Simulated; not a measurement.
Related cells compared by their work function (top / bottom face where they differ).

Cell A: a slab of MoN (rock salt, Fm-3m) cut along (100), 12 atoms, oblique cell of 3.07 × 4.34 Å (9.4 Å²), symmetry P4/nmm, 11.4 Å thick under 15 Å of vacuum, in-plane vectors held at the crystal's; planes from bottom to top: MoN × 6; all atoms within 0.5 Å of the crystal's sites, so no reconstruction; the host is a structure built by hand that this text hasn't matched to a measured one; partly filled levels (a metallic host or states in the gap) with PBE; spin state with PBE: run without spin, k-point mesh 14×10×1.
```xyz
12
Lattice="3.0661 0.0000 0.0000 -3.0661 3.0661 0.0000 0.0000 0.0000 26.8402" Properties=species:S:1:pos:R:3 pbc="T T T"
Mo     0.0000     0.0000     8.1118
Mo    -1.5330     1.5330     9.9455
Mo     0.0000     0.0000    12.5066
Mo    -1.5330     1.5330    14.3336
Mo     0.0000     0.0000    16.8947
Mo    -1.5330     1.5330    18.7284
N      0.0000     0.0000    10.1671
N     -1.5330     1.5330     7.7080
N      0.0000     0.0000    14.7078
N     -1.5330     1.5330    12.1324
N      0.0000     0.0000    19.1322
N     -1.5330     1.5330    16.6731
```

Cell B: a slab of composition Mo6N6O built on MoN (rock salt, Fm-3m) (100), with 9 atoms on that crystal's sites, 13 atoms, oblique cell of 3.07 × 4.34 Å (9.4 Å²), symmetry P4mm, 13.6 Å thick under 15 Å of vacuum, in-plane vectors held at the crystal's; planes from bottom to top: MoN × 3 | N | Mo | MoN × 2 | O; foreign atoms: O bound to 1 Mo at 1.67 Å; the host is a structure built by hand that this text hasn't matched to a measured one; partly filled levels (a metallic host or states in the gap) with PBE; spin state with PBE: run without spin, k-point mesh 14×10×1.
```
Mo6N6O
1.0
    3.06608     0.00000     0.00000
   -3.06608     3.06608     0.00000
    0.00000     0.00000    28.77782
Mo N O
6 6 1
Direct
  0.00000   0.00000   0.27393
  0.00000   0.50000   0.33881
  0.00000   0.00000   0.42767
  0.00000   0.50000   0.52078
  0.00000   0.00000   0.58552
  0.00000   0.50000   0.67457
  0.00000   0.00000   0.34382
  0.00000   0.50000   0.25889
  0.00000   0.00000   0.49681
  0.00000   0.50000   0.41390
  0.00000   0.00000   0.65979
  0.00000   0.50000   0.59089
  0.00000   0.50000   0.73267
```

Computed with an electronic-structure code (plane waves, PAW), the program's default PAW set, cutoff 420 eV. The structures are at rest with PBE, within the held lattices. Neutral cells; Fermi-Dirac smearing of at most 0.05 eV in the solids, energies taken to zero width. No structure search was made; lower ones may exist. The d electrons get no Hubbard U. Values are for these cell sizes. Spin-orbit coupling is left out. A dispersion term ran beside these levels; it doesn't touch the electrons. Vacuum level less Fermi level; the slabs are metallic.

Q: What does PBE give for the work function (top / bottom face where they differ) of each cell (eV)?

A: 
```tsv
cell	PBE
A	3.90
B	6.16 / 4.03
```

With PBE the top face's value of B exceeds that of A by 2.26 eV.

The program is a first-principles code.
